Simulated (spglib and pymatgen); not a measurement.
# TiGeIr in Pnma

```cif
data_Ge4Ir4Ti4
_chemical_formula_sum 'Ti4 Ge4 Ir4'
_space_group_name_H-M_alt 'Pnma'
_space_group_IT_number 62
_space_group_name_Hall '-P 2ac 2n'
_cell_length_a 6.29461
_cell_length_b 3.94684
_cell_length_c 7.36968
_cell_angle_alpha 90.000
_cell_angle_beta 90.000
_cell_angle_gamma 90.000
loop_
_atom_site_label
_atom_site_type_symbol
_atom_site_symmetry_multiplicity
_atom_site_Wyckoff_symbol
_atom_site_fract_x
_atom_site_fract_y
_atom_site_fract_z
_atom_site_occupancy
Ti1 Ti 4 c 0.02718 0.25000 0.31300 1
Ge1 Ge 4 c 0.23928 0.75000 0.12146 1
Ir1 Ir 4 c 0.15466 0.25000 0.93929 1
```

Q: How many optical modes are there at Γ, of which symmetry, and which show in IR and Raman spectra?

A: Point group mmm, 12 atoms in the primitive cell, 36 modes. Γ = 6Ag + 3B1g + 6B2g + 3B3g + 3Au + 6B1u + 3B2u + 6B3u. Acoustic: B1u + B2u + B3u. IR active: 5B1u + 2B2u + 5B3u. Raman active: 6Ag + 3B1g + 6B2g + 3B3g. Silent: 3Au. (Labels as in phonopy's character tables, standard setting.)

Q: Which tensor components does the point group allow?

A: 
```
Item                                                                                   Result
------------------------  -------------------------------------------------------------------
Point group                                                                               mmm
Centre of inversion                                                                       yes
Chiral (Sohncke) group                                                                     no
Spontaneous polarisation                                                            forbidden
Dielectric tensor                                       3 independent; non-zero ε11, ε22, ε33
Piezoelectric tensor                                                                 all zero
Elastic tensor            9 independent; non-zero C11, C12, C13, C22, C23, C33, C44, C55, C66
```

(Cartesian frame: a along x, b in the xy plane; Voigt indices.)

Structure: Materials Project mp-1103158, relaxed with DFT. Worked out with spglib and pymatgen to 0.01 Å.
